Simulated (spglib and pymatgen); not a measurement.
## Dy3InN in Pm-3m

Space group Pm-3m (No. 221); a = b = c = 4.7921 Å, α = β = γ = 90.00°

```tsv
atom	site	symmetry	x	y	z
Dy	3c	4/mm.m	0.0000	0.5000	0.5000
In	1a	m-3m	0.0000	0.0000	0.0000
N	1b	m-3m	0.5000	0.5000	0.5000
```

In a 2×2×2 supercell of the conventional cell, repeated periodically, the In atom at (0.0000, 0.0000, 0.0000) of the first cell is removed; no atom relaxes.

Q: Which space group has the crystal after this change?

A: Cubic, point group m-3m (order 48, from 48), Pearson symbol cP39. (No energy is implied.) Sites in one of the equivalent settings:

Space group Pm-3m (No. 221); a = b = c = 9.584 Å, α = β = γ = 90.00°

```json
[
 {"atom": "Dy", "site": "12i", "symmetry": "m.m2", "x": "0.0000", "y": "0.2500", "z": "0.2500"},
 {"atom": "Dy", "site": "12j", "symmetry": "m.m2", "x": "0.2500", "y": "0.2500", "z": "0.5000"},
 {"atom": "In", "site": "3d", "symmetry": "4/mm.m", "x": "0.0000", "y": "0.0000", "z": "0.5000"},
 {"atom": "In", "site": "3c", "symmetry": "4/mm.m", "x": "0.0000", "y": "0.5000", "z": "0.5000"},
 {"atom": "In", "site": "1b", "symmetry": "m-3m", "x": "0.5000", "y": "0.5000", "z": "0.5000"},
 {"atom": "N", "site": "8g", "symmetry": ".3m", "x": "0.2500", "y": "0.2500", "z": "0.2500"}
]
```

Structure: Materials Project mp-31056, relaxed with DFT. By spglib and pymatgen, symprec 0.01 Å.
